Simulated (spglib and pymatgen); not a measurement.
Er₂Ga₈Fe structure problem

```yaml
crystal:
  lattice:
    - [4.24627, 0.00000, 0.00000]
    - [0.00000, 4.24627, 0.00000]
    - [0.00000, 0.00000, 11.04321]
  atoms:
    - { symbol: Er, position: [0.00000, 0.00000, 0.69586] }
    - { symbol: Er, position: [0.00000, 0.00000, 0.30414] }
    - { symbol: Ga, position: [0.50000, 0.00000, 0.88495] }
    - { symbol: Ga, position: [0.50000, 0.00000, 0.11505] }
    - { symbol: Ga, position: [0.00000, 0.50000, 0.88495] }
    - { symbol: Ga, position: [0.00000, 0.50000, 0.11505] }
    - { symbol: Ga, position: [0.50000, 0.00000, 0.50000] }
    - { symbol: Ga, position: [0.00000, 0.50000, 0.50000] }
    - { symbol: Ga, position: [0.50000, 0.50000, 0.69906] }
    - { symbol: Ga, position: [0.50000, 0.50000, 0.30094] }
    - { symbol: Fe, position: [0.00000, 0.00000, 0.00000] }
```

### Question
Compute the reciprocal basis b1, b2, b3 (a_i·b_j = 2π δ_ij).

### Answer
rows in 1/Å:
```
1.4797  0.0000  0.0000
0.0000  1.4797  0.0000
0.0000  0.0000  0.5690
```

Zone volume 1.246 Å⁻³.

### Question
How many irreducible k-points remain of a Γ-centred 5×5×2 mesh, with time reversal?

### Answer
12 of 50.

Structure: Materials Project mp-1095585, relaxed with DFT. By spglib and pymatgen, symprec 0.01 Å.
